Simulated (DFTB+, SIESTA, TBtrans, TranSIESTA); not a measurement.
# Green-function transport: furandithiolate between two Au chains (relaxed at zero bias, lead layers held), part 2 of 6

A study of how the conductance of furandithiolate between two Au chains (relaxed at zero bias, lead layers held) changes with the level of theory. The current runs along the third cell vector; the first and last atoms are layers of the leads.

SIESTA 5.4.2, TranSIESTA 5.4.2, TBtrans 5.4.2, DFTB+ 25.1 and DFTB+ 25.1, with a numpy script; PBE, numerical atomic orbitals (DZP), PseudoDojo norm-conserving files converted to PSML; other levels are named step by step (the session's first sound run).

So far. Step 2 (Relaxing the channel): The path lists 30 of the run's 31 geometries; the energy of the last one is missing from the table. From the first geometry to the last the energy changes by -0.401 eV. Step 3 (Bulk run of the lead): SIESTA lists orbital radii in bohr. The longest on the lead's atoms, 6.13 bohr, is 3.24 Å, so two such orbitals overlap up to 6.49 Å; the nearest atoms of layers two apart are 10.40 Å apart.

## Step 4: Self-consistent junction, 0 V, case PBE, DZP

This step: PBE, numerical atomic orbitals (DZP), PseudoDojo norm-conserving files converted to PSML; open system by non-equilibrium Green functions (TranSIESTA 5.4.2).

System of this step: furandithiolate between two Au chains as built, then relaxed. The cell holds 19 atoms: 10 Au, 2 S, 4 C, 2 H and 1 O. Cell: a = 13.900 Å, b = 9.000 Å, c = 32.362 Å, α = 90.0°, β = 90.0°, γ = 90.0°. Regions: left electrode layer, 3 atoms (3 Au); scattering region, 13 atoms (4 Au, 2 S, 4 C, 2 H and 1 O); right electrode layer, 3 atoms (3 Au). Vacuum lies along a and b. The structure's axis is c.

The scattering region is made self-consistent with the leads attached; the density comes from a contour in the complex plane, and the charge is free to flow in or out.

The input, DEV.fdf:

```
SystemLabel DEV
NumberOfAtoms 19
NumberOfSpecies 5
%block ChemicalSpeciesLabel
  1 79 Au
  2 16 S
  3 6 C
  4 1 H
  5 8 O
%endblock ChemicalSpeciesLabel
LatticeConstant 1.0 Ang
%block LatticeVectors
  13.900199 0.000000 0.000000
  0.000000 9.000000 0.000000
  0.000000 0.000000 32.362232
%endblock LatticeVectors
AtomicCoordinatesFormat Ang
%block AtomicCoordinatesAndAtomicSpecies
  6.950100 4.500000 1.300000 1
  6.950100 4.500000 3.900000 1
  6.950100 4.500000 6.500000 1
  6.977435 4.500005 9.134711 1
  7.169683 4.500008 11.708247 1
  8.651073 4.500022 13.446275 2
  8.431833 4.500014 15.126179 3
  10.606716 4.500008 15.677753 4
  7.268035 4.500013 15.867245 5
  9.557772 4.500009 16.022897 3
  7.627888 4.500007 17.226749 3
  9.057279 4.500004 17.324772 3
  9.611271 4.500000 18.279760 4
  6.374994 4.500004 18.365951 2
  7.025006 4.499999 20.586389 1
  6.983449 4.500000 23.188059 1
  6.950100 4.500000 25.862232 1
  6.950100 4.500000 28.462232 1
  6.950100 4.500000 31.062232 1
%endblock AtomicCoordinatesAndAtomicSpecies
XC.Functional GGA
XC.Authors PBE
PAO.BasisSize DZP
PAO.EnergyShift 0.01 Ry
PAO.SplitNorm 0.15
Mesh.Cutoff 300 Ry
ElectronicTemperature 300 K
Spin non-polarized
MaxSCFIterations 200
SCF.MustConverge true
SCF.DM.Tolerance 0.002
SCF.H.Tolerance 0.03 eV
TS.SCF.DM.Tolerance 0.0001
TS.SCF.H.Tolerance 2.205e-04 Ry
SCF.Mixer.Method Pulay
SCF.Mixer.Weight 0.1
SCF.Mixer.History 10
WriteMullikenPop 1
%block kgrid.MonkhorstPack
  1 0 0 0.0
  0 1 0 0.0
  0 0 5 0.0
%endblock kgrid.MonkhorstPack
%block TS.Elecs
  Left
  Right
%endblock TS.Elecs
%block TS.Elec.Left
  HS ELEC.TSHS
  DM-init bulk
  chemical-potential Left
  semi-inf-direction -A3
  electrode-position 1
  bulk true
  Eta 0.0001 eV
  Out-of-core true
  tbt.Out-of-core false
%endblock TS.Elec.Left
%block TS.Elec.Right
  HS ELEC.TSHS
  DM-init bulk
  chemical-potential Right
  semi-inf-direction +A3
  electrode-position end -1
  bulk true
  Eta 0.0001 eV
  Out-of-core true
  tbt.Out-of-core false
%endblock TS.Elec.Right
%block TS.ChemPots
  Left
  Right
%endblock TS.ChemPots
%block TS.ChemPot.Left
  mu V/2
  contour.eq
    begin
      C-Left
      T-Left
    end
%endblock TS.ChemPot.Left
%block TS.Contour.C-Left
  part circle
  from -130.0 eV + V/2 to -10 kT + V/2
  points 40
  method g-legendre
%endblock TS.Contour.C-Left
%block TS.Contour.T-Left
  part tail
  from prev to inf
  points 10
  method g-fermi
%endblock TS.Contour.T-Left
%block TS.ChemPot.Right
  mu -V/2
  contour.eq
    begin
      C-Right
      T-Right
    end
%endblock TS.ChemPot.Right
%block TS.Contour.C-Right
  part circle
  from -130.0 eV - V/2 to -10 kT - V/2
  points 40
  method g-legendre
%endblock TS.Contour.C-Right
%block TS.Contour.T-Right
  part tail
  from prev to inf
  points 10
  method g-fermi
%endblock TS.Contour.T-Right
TS.Elecs.Neglect.Principal true
TS.Contours.Eq.Pole 2.5 eV
%block TS.Contours.nEq
  neq
%endblock TS.Contours.nEq
%block TS.Contour.nEq.neq
  part line
  from -|V|/2 - 5 kT to |V|/2 + 5 kT
  delta 0.02 eV
  method mid-rule
%endblock TS.Contour.nEq.neq
SaveElectrostaticPotential true
DM.UseSaveDM true
SolutionMethod transiesta
TS.Voltage 0 eV
TS.SCF.dQ.Converge false
TS.Contours.nEq.Eta 0.005 eV
```

Run with:

```
$ OMP_NUM_THREADS=1 mpirun -n 2 siesta DEV.fdf > dzp.scf0.out
```

What it wrote:

```text
[set-up: chosen lines alone; mixer, timer, moment and ruler lines and repeats of a warning are left out throughout]
                           *  WELCOME TO SIESTA  *
reinit: Reading from file DEV.fdf
reinit: System Label: DEV
Semicore shell(s) with  8 electrons included in the valence for Au
# WARNING: This information might be incomplete!
siesta: System type = chain
initatomlists: Number of atoms, orbitals, and projectors:     19   291   341
redata: Spin configuration                          = none
redata: Mesh Cutoff                                 =   300.0000 Ry
redata: Max. number of SCF Iter                     =      200
Total number of electrons:   226.000000
siesta: k-grid: Number of k-points = 3
ts: Voltage                                         =    0.0000 Volts
ts: Electronic temperature                          =  300.000000 K
ts: Solution method                                 =    BTD
ts:           >> Electrodes <<
ts: >> Left
ts:   Semi-infinite direction for electrode         = negative wrt. E3
ts:   Chemical shift                                =    0.000000 eV
ts:   Electronic temperature                        =  300.000000 K
ts:   Bulk H, S in electrode region                 =    T
ts: >> Right
ts:   Semi-infinite direction for electrode         = positive wrt. E3
ts:   Chemical shift                                =    0.000000 eV
ts:   Electronic temperature                        =  300.000000 K
ts:   Bulk H, S in electrode region                 =    T
ts:            >> Residual contour <<
ts:    Number of poles                              =   16
ts:          >> Equilibrium contour <<
 Left principal cell is perfect!
 Right principal cell is perfect!
Attempting to read DM, EDM from TSDE file... Failed...
Attempting to read DM from file... Failed...
transiesta: Initialization run using siesta
InitMesh: MESH = 150 x 96 x 360 = 5184000
InitMesh: Mesh cutoff (required, used) =   300.000   314.456 Ry
[...]
iscf     Eharris(eV)        E_KS(eV)     FreeEng(eV)     dDmax    Ef(eV) dHmax(eV)
   scf:    1   -41644.881510   -41897.607201   -41897.678331  2.894294 -1.503357 34.613825
   scf:    2   -41902.505853   -41962.109587   -41962.176320  0.758554 -2.083454 48.779847
   scf:    3   -41987.878733   -41999.407499   -41999.461511  0.639058 -2.975585 18.469176
   scf:    4   -41957.072287   -41997.883110   -41997.944149  0.508581 -3.384846 24.533604
   scf:    5   -42021.771596   -42016.349781   -42016.409345  0.700435 -4.270666 13.802224
   scf:    6   -42024.147221   -42021.162173   -42021.166407  0.469243 -4.817557  8.463669
   scf:    7   -42022.370393   -42022.321620   -42022.351821  0.163400 -5.174246  2.104185
   scf:    8   -42021.314177   -42022.210429   -42022.215462  0.093191 -5.188623  2.952470
   scf:    9   -42020.043018   -42022.006006   -42022.056422  0.139082 -5.280698  3.630234
   scf:   10   -42020.134201   -42022.110545   -42022.115354  0.140467 -5.211908  3.459016
   scf:   11   -42022.732199   -42022.482994   -42022.501064  0.035448 -5.272836  1.651268
   scf:   12   -42019.018306   -42021.630374   -42021.692511  0.132945 -5.306263  4.492706
   scf:   13   -42022.926554   -42022.511765   -42022.555753  0.064598 -5.302260  1.398592
   scf:   14   -42022.399297   -42022.573228   -42022.599660  0.051136 -5.283052  0.918205
   scf:   15   -42022.604386   -42022.590553   -42022.619275  0.006377 -5.286393  0.652246
   scf:   16   -42022.593059   -42022.605232   -42022.640081  0.016220 -5.292246  0.109184
   scf:   17   -42022.605983   -42022.605632   -42022.640328  0.001216 -5.292315  0.082575
   scf:   18   -42022.604544   -42022.605133   -42022.640037  0.001253 -5.293226  0.113470
   scf:   19   -42022.607536   -42022.606674   -42022.640649  0.002642 -5.293004  0.009471
   scf:   20   -42022.606439   -42022.606561   -42022.640653  0.000351 -5.293298  0.006205
SCF Convergence by DM+H criterion
max |DM_out - DM_in|         :     0.0003509188
max |H_out - H_in|      (eV) :     0.0062048109
SCF cycle converged after 20 iterations
[...]
*  WELCOME TO TRANSIESTA  *
[...]
transiesta: Initializing bulk DM in electrodes.
[...]
transiesta: Charge distribution, target =    226.00000
Total charge                  [Q]  :    225.92499
Device                        [D]  :    111.60003
Left                          [E1] :    56.55666
Left                 / device [C1] :     0.39260
Right                         [E2] :    56.55666
Right                / device [C2] :     0.37571
Other                         [O]  :      0.44334
Excess charge                [dQ]  : -7.50063E-02
ts-q:         D        E1        C1        E2        C2         dQ
ts-q:   111.357    56.557     0.399    56.557     0.322 -0.366E+00
[...]
iscf     Eharris(eV)        E_KS(eV)     FreeEng(eV)     dDmax    Ef(eV) dHmax(eV)
ts-scf:    1   -49409.374030   -49411.886096   -49411.886096  0.163201 -5.293298  1.607133
ts-q:   111.756    56.557     0.400    56.557     0.351  0.641E-01
ts-scf:    2   -49416.677193   -49414.429518   -49414.429518  0.082883 -5.293298  1.902899
ts-q:   111.376    56.557     0.403    56.557     0.357 -0.307E+00
ts-scf:    3   -49410.579484   -49412.750663   -49412.750663  0.085756 -5.293298  0.879978
ts-q:   111.458    56.557     0.404    56.557     0.371 -0.211E+00
ts-scf:    4   -49414.208347   -49413.466678   -49413.466678  0.018050 -5.293298  0.457512
ts-q:   111.494    56.557     0.406    56.557     0.380 -0.163E+00
ts-scf:    5   -49414.278395   -49413.866039   -49413.866039  0.009499 -5.293298  0.214727
ts-q:   111.517    56.557     0.409    56.557     0.390 -0.128E+00
ts-scf:    6   -49414.559104   -49414.208370   -49414.208370  0.011146 -5.293298  0.152434
ts-q:   111.472    56.557     0.410    56.557     0.392 -0.171E+00
ts-scf:    7   -49413.898214   -49414.063341   -49414.063341  0.010605 -5.293298  0.168070
ts-q:   111.543    56.557     0.408    56.557     0.389 -0.103E+00
ts-scf:    8   -49414.705960   -49414.380638   -49414.380638  0.014648 -5.293298  0.327964
ts-q:   111.449    56.557     0.409    56.557     0.390 -0.195E+00
ts-scf:    9   -49413.406557   -49413.920990   -49413.920990  0.020213 -5.293298  0.309865
ts-q:   111.486    56.557     0.409    56.557     0.389 -0.161E+00
ts-scf:   10   -49414.259234   -49414.085054   -49414.085054  0.007873 -5.293298  0.063102
ts-q:   111.505    56.557     0.408    56.557     0.389 -0.141E+00
ts-scf:   11   -49414.282173   -49414.180813   -49414.180813  0.004386 -5.293298  0.075956
ts-q:   111.495    56.557     0.408    56.557     0.389 -0.151E+00
ts-scf:   12   -49414.068364   -49414.126457   -49414.126457  0.002214 -5.293298  0.002538
ts-q:   111.494    56.557     0.408    56.557     0.389 -0.152E+00
ts-scf:   13   -49414.122705   -49414.124629   -49414.124629  0.000320 -5.293298  0.002285
ts-q:   111.495    56.557     0.408    56.557     0.389 -0.151E+00
ts-scf:   14   -49414.124705   -49414.124620   -49414.124620  0.000179 -5.293298  0.001290
ts-q:   111.495    56.557     0.408    56.557     0.389 -0.151E+00
ts-scf:   15   -49414.122472   -49414.123573   -49414.123573  0.000043 -5.293298  0.000184
SCF Convergence by DM+H criterion
max |DM_out - DM_in|         :     0.0000432783
max |H_out - H_in|      (eV) :     0.0001841906
     Q(TS) - Q(dev)          :    -0.1514753913
SCF cycle converged after 15 iterations
[...]
siesta: E_KS(eV) =           -42021.6051
[...]
Max    1.108051    constrained
[...]
Max    1.108051    constrained
[...]
transiesta: Charge distribution, target =    226.00000
Total charge                  [Q]  :    225.84852
Device                        [D]  :    111.49467
Left                          [E1] :    56.55666
Left                 / device [C1] :     0.40847
Right                         [E2] :    56.55666
Right                / device [C2] :     0.38872
Other                         [O]  :      0.44334
Excess charge                [dQ]  : -1.51475E-01
[...]
siesta: Final energy (eV):
siesta:  Band Struct. =   -7033.304129
siesta:       Kinetic =   12619.352016
siesta:       Hartree =   36514.461836
siesta:         Edftu =       0.000000
siesta:       Eso     =       0.000000
siesta:    Ext. field =       0.000000
siesta:         Exch. =   -7173.271932
siesta:         Corr. =    -444.977398
siesta:     Bulk bias =       0.000000
siesta:   Exch.-corr. =   -7618.249331
siesta:  Ion-electron =  -87036.281621
siesta:       Ion-ion =    3499.112040
siesta:       Ekinion =       0.000000
siesta: D3 dispersion =       0.000000
siesta:         Total =  -42021.605059
ts:         E-dN  =       0.000000
ts:     Band Stru =   -3139.263488
ts:       Kinetic =    5631.556238
ts:      Ion-elec =  -87441.004357
ts:         Total =  -49414.123573
siesta:         Fermi =      -5.293298
siesta: Atomic forces (eV/Ang):
siesta:      1    0.000002   -0.000000   -0.000965
siesta:      2    0.002121    0.000000   -0.120983
siesta:      3   -0.080126   -0.000008   -0.127046
siesta:      4    0.032018    0.000001    0.304417
siesta:      5    0.070846   -0.000005   -0.026135
siesta:      6   -0.031278    0.000011    0.075847
siesta:      7   -0.028617   -0.000004   -0.068995
siesta:      8    0.017084    0.000000    0.046744
siesta:      9   -0.002928   -0.000006    0.000477
siesta:     10    0.016028   -0.000008    0.150363
siesta:     11   -0.136325   -0.000003    0.024734
siesta:     12    0.072116    0.000008   -0.039519
siesta:     13   -0.022873   -0.000001    0.049352
siesta:     14    0.045900   -0.000000   -0.033397
siesta:     15    0.018594    0.000001   -0.018233
siesta:     16    0.029322    0.000001   -1.108051
siesta:     17   -0.000449   -0.000001    0.704688
siesta:     18   -0.000175    0.000000    0.187958
siesta:     19   -0.000005   -0.000000   -0.009506
siesta: ----------------------------------------
siesta:    Tot    0.001254   -0.000013   -0.008251
[...]
WARNING: BASIS_ENTHALPY and BASIS_HARRIS_ENTHALPY files are deprecated. They will be removed in future releases.
[...]
Mulliken Atomic Populations:
Atom #   charge [q] valence [e]  Species
     1    -0.000000   19.000000  Au
     2     0.000220   18.999780  Au
     3     0.017216   18.982784  Au
     4    -0.096113   19.096113  Au
     5     0.040343   18.959657  Au
     6     0.030587    5.969413  S
     7    -0.018676    4.018676  C
     8    -0.214363    1.214363  H
     9     0.157255    5.842745  O
    10     0.231387    3.768613  C
    11     0.023871    3.976129  C
    12     0.229005    3.770995  C
    13    -0.215834    1.215834  H
    14     0.019395    5.980605  S
    15     0.016076   18.983924  Au
    16    -0.096203   19.096203  Au
    17     0.026962   18.973038  Au
    18     0.000349   18.999651  Au
    19     0.000000   19.000000  Au
--------------------
 Total     0.151475
[...]
dhscf: Vacuum level (max, mean) =    0.070082   -0.222762 eV
[...]
Job completed
Job completed
```

Wall time 2 min (2 MPI ranks of Intel Xeon Platinum 8259CL at 2.50GHz (Skylake/Cascade Lake), shared host); peak memory 1.1 GiB.

Numbers from this step:

```yaml
orbitals: 291
excess_charge_of_the_open_region: -0.151 e
```

The open region is not held to a fixed charge; it ends 0.15 electron under neutrality, which is much: levels can be shifted.

(Continued in part 3 of 6.)

[Logs are printed without paths, hosts, clocks, repeated set-up lines and the standing remarks that a program may print on its own settings, such as how far it seeks lower states.]

[Hosts, paths, dates, database ids (printed as entryN), source tags and the programs' standing remarks are cut or masked in the printed files.]

[The hand estimate by Mott's formula is printed only where it lies within 25 % of the full integral.]
